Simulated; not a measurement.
Relaxation of [C4H9Si]+ (intended: bonds 1 C–C, 9 C–H, 3 C–Si; reference geometry (rough xTB geometry)). Method: PBE0/def2-TZVP, restricted as run.

Input for the program:
```yaml
crystal:
  periodic: [false, false, false]
  atoms:
    - { symbol: C, position_ang: [2.4066, -0.6135, -0.1278] }
    - { symbol: C, position_ang: [1.531, 0.3915, -0.1077] }
    - { symbol: Si, position_ang: [-0.321, 0.1873, -0.0055] }
    - { symbol: C, position_ang: [-1.3473, 1.6721, 0.5128] }
    - { symbol: C, position_ang: [-1.1315, -1.4659, -0.3797] }
    - { symbol: H, position_ang: [2.1165, -1.6504, -0.0852] }
    - { symbol: H, position_ang: [3.4698, -0.4249, -0.1805] }
    - { symbol: H, position_ang: [1.9117, 1.4078, -0.1422] }
    - { symbol: H, position_ang: [-2.0895, 1.929, -0.2408] }
    - { symbol: H, position_ang: [-1.8953, 1.4706, 1.4335] }
    - { symbol: H, position_ang: [-0.7326, 2.5555, 0.686] }
    - { symbol: H, position_ang: [-1.1462, -2.1095, 0.5011] }
    - { symbol: H, position_ang: [-0.6063, -2.0087, -1.1652] }
    - { symbol: H, position_ang: [-2.1659, -1.3409, -0.6989] }
basis:
  gaussian: { orbitals: def2-TZVP }
hamiltonian:
  xc: pbe0
total_charge: 1
magnetization:
  spin_polarized: false
relax:
  f_tol: 0.004
  max_steps: 150
  escape_saddle: false
```

Output:

```
[...]
reference -12158.21363965 eV, -446.8061101238 hartree; 23, 23 occupied and 192, 192 virtual orbitals, 1384 factors
relax step  36: F+E_penalty+E_count = -12158.21360626 eV  Δ(F+E_penalty+E_count) = -9.303e-6 eV  max|allowed force component| = 5.585e-3 eV/Å  Δτ_max = 0.0036 Å  (32 SCF iters, accepted)
these checks for a lower state are left out or cut short: starts, cluster_reference, orbital_swaps, neighbouring_geometries, increment
integrals: 0.14 GiB planned
1384 factors; their error is unknown
mean field: 1.26 GiB planned
mean field -12158.21361397 eV, -446.8061091802 hartree, gradient 7.6e-6 eV, S^2 0.000000; 0 other end points of the search recorded, 0 dependent functions left out
the calculation of the forces begins
reference -12158.21364736 eV, -446.8061104073 hartree; 23, 23 occupied and 192, 192 virtual orbitals, 1384 factors
relax step  37: F+E_penalty+E_count = -12158.21361397 eV  Δ(F+E_penalty+E_count) = -7.713e-6 eV  max|allowed force component| = 7.036e-3 eV/Å  Δτ_max = 0.0068 Å  (32 SCF iters, accepted)
these checks for a lower state are left out or cut short: starts, cluster_reference, orbital_swaps, neighbouring_geometries, increment
integrals: 0.14 GiB planned
1384 factors; their error is unknown
mean field: 1.26 GiB planned
mean field -12158.21362460 eV, -446.8061095710 hartree, gradient 7.6e-6 eV, S^2 0.000000; 0 other end points of the search recorded, 0 dependent functions left out
the calculation of the forces begins
reference -12158.21365800 eV, -446.8061107982 hartree; 23, 23 occupied and 192, 192 virtual orbitals, 1384 factors
relax step  38: F+E_penalty+E_count = -12158.21362460 eV  Δ(F+E_penalty+E_count) = -1.063e-5 eV  max|allowed force component| = 7.042e-3 eV/Å  Δτ_max = 0.0142 Å  (31 SCF iters, accepted)
these checks for a lower state are left out or cut short: starts, cluster_reference, orbital_swaps, neighbouring_geometries, increment
integrals: 0.14 GiB planned
1384 factors; their error is unknown
mean field: 1.25 GiB planned
mean field -12158.21363305 eV, -446.8061098814 hartree, gradient 7.6e-6 eV, S^2 0.000000; 0 other end points of the search recorded, 0 dependent functions left out
the calculation of the forces begins
reference -12158.21366645 eV, -446.8061111087 hartree; 23, 23 occupied and 192, 192 virtual orbitals, 1384 factors
relax step  39: F+E_penalty+E_count = -12158.21363305 eV  Δ(F+E_penalty+E_count) = -8.445e-6 eV  max|allowed force component| = 8.472e-3 eV/Å  Δτ_max = 0.0114 Å  (31 SCF iters, accepted)
these checks for a lower state are left out or cut short: starts, cluster_reference, orbital_swaps, neighbouring_geometries, increment
integrals: 0.14 GiB planned
1384 factors; their error is unknown
mean field: 1.25 GiB planned
mean field evaluation 288: about -12158.2133 eV, gradient 4.4e-1 eV
mean field -12158.21364153 eV, -446.8061101929 hartree, gradient 7.6e-6 eV, S^2 0.000000; 0 other end points of the search recorded, 0 dependent functions left out
the calculation of the forces begins
reference -12158.21367493 eV, -446.8061114204 hartree; 23, 23 occupied and 192, 192 virtual orbitals, 1384 factors
relax step  40: F+E_penalty+E_count = -12158.21364153 eV  Δ(F+E_penalty+E_count) = -8.478e-6 eV  max|allowed force component| = 8.685e-3 eV/Å  Δτ_max = 0.0073 Å  (32 SCF iters, accepted)
these checks for a lower state are left out or cut short: starts, cluster_reference, orbital_swaps, neighbouring_geometries, increment
integrals: 0.14 GiB planned
1384 factors; their error is unknown
mean field: 1.26 GiB planned
mean field -12158.21365004 eV, -446.8061105059 hartree, gradient 7.6e-6 eV, S^2 0.000000; 0 other end points of the search recorded, 0 dependent functions left out
the calculation of the forces begins
reference -12158.21368345 eV, -446.8061117335 hartree; 23, 23 occupied and 192, 192 virtual orbitals, 1384 factors
relax step  41: F+E_penalty+E_count = -12158.21365004 eV  Δ(F+E_penalty+E_count) = -8.516e-6 eV  max|allowed force component| = 6.504e-3 eV/Å  Δτ_max = 0.0099 Å  (32 SCF iters, accepted)
these checks for a lower state are left out or cut short: starts, cluster_reference, orbital_swaps, neighbouring_geometries, increment
integrals: 0.14 GiB planned
1384 factors; their error is unknown
mean field: 1.26 GiB planned
mean field -12158.21353188 eV, -446.8061061635 hartree, gradient 7.6e-6 eV, S^2 0.000000; 0 other end points of the search recorded, 0 dependent functions left out
the calculation of the forces begins
reference -12158.21356529 eV, -446.8061073914 hartree; 23, 23 occupied and 192, 192 virtual orbitals, 1384 factors
relax step  42: F+E_penalty+E_count = -12158.21353188 eV  Δ(F+E_penalty+E_count) = +1.182e-4 eV  max|allowed force component| = 4.314e-2 eV/Å  Δτ_max = 0.0206 Å  (31 SCF iters, rejected (line search))
these checks for a lower state are left out or cut short: starts, cluster_reference, orbital_swaps, neighbouring_geometries, increment
integrals: 0.14 GiB planned
1384 factors; their error is unknown
mean field: 1.25 GiB planned
mean field -12158.21365196 eV, -446.8061105763 hartree, gradient 7.6e-6 eV, S^2 0.000000; 0 other end points of the search recorded, 0 dependent functions left out
the calculation of the forces begins
reference -12158.21368537 eV, -446.8061118040 hartree; 23, 23 occupied and 192, 192 virtual orbitals, 1384 factors
relax step  43: F+E_penalty+E_count = -12158.21365196 eV  Δ(F+E_penalty+E_count) = -1.914e-6 eV  max|allowed force component| = 5.840e-3 eV/Å  Δτ_max = 0.0069 Å  (32 SCF iters, accepted)
these checks for a lower state are left out or cut short: starts, cluster_reference, orbital_swaps, neighbouring_geometries, increment
integrals: 0.14 GiB planned
1384 factors; their error is unknown
mean field: 1.25 GiB planned
mean field evaluation 320: about -12158.2137 eV, gradient 7.6e-6 eV
mean field -12158.21365767 eV, -446.8061107862 hartree, gradient 7.6e-6 eV, S^2 0.000000; 0 other end points of the search recorded, 0 dependent functions left out
the calculation of the forces begins
reference -12158.21369108 eV, -446.8061120140 hartree; 23, 23 occupied and 192, 192 virtual orbitals, 1384 factors
relax step  44: F+E_penalty+E_count = -12158.21365767 eV  Δ(F+E_penalty+E_count) = -5.712e-6 eV  max|allowed force component| = 5.148e-3 eV/Å  Δτ_max = 0.0023 Å  (32 SCF iters, accepted)
these checks for a lower state are left out or cut short: starts, cluster_reference, orbital_swaps, neighbouring_geometries, increment
integrals: 0.14 GiB planned
1384 factors; their error is unknown
mean field: 1.26 GiB planned
mean field -12158.21366037 eV, -446.8061108853 hartree, gradient 7.6e-6 eV, S^2 0.000000; 0 other end points of the search recorded, 0 dependent functions left out
the calculation of the forces begins
reference -12158.21369378 eV, -446.8061121130 hartree; 23, 23 occupied and 192, 192 virtual orbitals, 1384 factors
relax step  45: F+E_penalty+E_count = -12158.21366037 eV  Δ(F+E_penalty+E_count) = -2.696e-6 eV  max|allowed force component| = 3.112e-3 eV/Å  Δτ_max = 0.0005 Å  (32 SCF iters, accepted)
integrals: 0.14 GiB planned
1384 factors; their error is unknown
mean field: 1.26 GiB planned
mean field -12158.21366037 eV, -446.8061108853 hartree, gradient 7.6e-6 eV, S^2 0.000000; 1 other end points of the search recorded, 0 dependent functions left out
the calculation of the forces begins
reference -12158.21369378 eV, -446.8061121130 hartree; 23, 23 occupied and 192, 192 virtual orbitals, 1384 factors
Total energy: -12158.21369378 eV, -446.8061121130 hartree
Atom 0 at     2.317666    -0.583876    -0.381614 Å, force    -0.003112     0.002121    -0.001117 eV/Å
Atom 1 at     1.499558     0.429727    -0.058776 Å, force     0.000969    -0.001054     0.000502 eV/Å
Atom 2 at    -0.280706     0.188221     0.087346 Å, force    -0.000578    -0.000792    -0.000284 eV/Å
Atom 3 at    -1.343527     1.613268     0.497701 Å, force    -0.001012     0.000156     0.000645 eV/Å
Atom 4 at    -1.043227    -1.448156    -0.190519 Å, force    -0.001694     0.000182     0.001856 eV/Å
Atom 5 at     1.956566    -1.589737    -0.572454 Å, force     0.000823    -0.000403     0.000564 eV/Å
Atom 6 at     3.391161    -0.442390    -0.467190 Å, force    -0.000042     0.000425     0.000727 eV/Å
Atom 7 at     1.918035     1.416798     0.122538 Å, force     0.001319    -0.000929    -0.000470 eV/Å
Atom 8 at    -1.635235     2.104719    -0.441189 Å, force     0.000378     0.000368     0.001228 eV/Å
Atom 9 at    -2.261830     1.305864     1.002354 Å, force     0.001580     0.000359    -0.000964 eV/Å
Atom 10 at    -0.813653     2.353812     1.100683 Å, force    -0.000750    -0.001040    -0.001299 eV/Å
Atom 11 at    -1.470161    -1.801907     0.756302 Å, force     0.001690     0.000125    -0.002926 eV/Å
Atom 12 at    -0.353250    -2.202508    -0.567041 Å, force    -0.001601     0.001304     0.000551 eV/Å
Atom 13 at    -1.881396    -1.343835    -0.888241 Å, force     0.002029    -0.000825     0.000987 eV/Å
Dipole moment:    -0.071448    -0.031360    -0.004945 e Å
```

Vibrations at the relaxed geometry, end of the output:

```
Atom 6 at     3.391161    -0.442390    -0.467190 Å, force    -0.000038     0.000409     0.000715 eV/Å
Atom 7 at     1.918035     1.416798     0.122538 Å, force     0.001328    -0.000928    -0.000475 eV/Å
Atom 8 at    -1.635235     2.104719    -0.441189 Å, force     0.000362     0.000358     0.001230 eV/Å
Atom 9 at    -2.261830     1.305864     1.002354 Å, force     0.001586     0.000354    -0.000964 eV/Å
Atom 10 at    -0.813653     2.353812     1.100683 Å, force    -0.000735    -0.001067    -0.001290 eV/Å
Atom 11 at    -1.470161    -1.801907     0.756302 Å, force     0.001679     0.000147    -0.002931 eV/Å
Atom 12 at    -0.353250    -2.202508    -0.567041 Å, force    -0.001494     0.001581     0.000625 eV/Å
Atom 13 at    -1.881396    -1.343835    -0.888241 Å, force     0.002013    -0.000806     0.001007 eV/Å
Dipole moment:    -0.071443    -0.031355    -0.004946 e Å
Vibrations: 40.29 72.48 96.89 165.09 217.84 222.70 353.90 466.84 621.79 660.00 721.33 767.31 784.33 851.70 895.44 1024.04 1029.64 1081.53 1281.83 1284.73 1294.58 1406.32 1410.60 1418.92 1425.09 1438.87 1632.14 3030.10 3038.85 3106.44 3113.80 3152.23 3159.03 3168.71 3171.83 3242.48 cm⁻¹, zero-point energy 3.152279 eV
```

Outcome: the intended bonds are there; minimum. Bonds are judged by distance (1.2 times the sum of covalent radii, 1.32 for bridging hydrogen, 1.5 where pieces are held stiffly; atoms across a flat four-ring of two O, N, S or halogen bridges, and doubly bridged s-block atoms, are not joined).
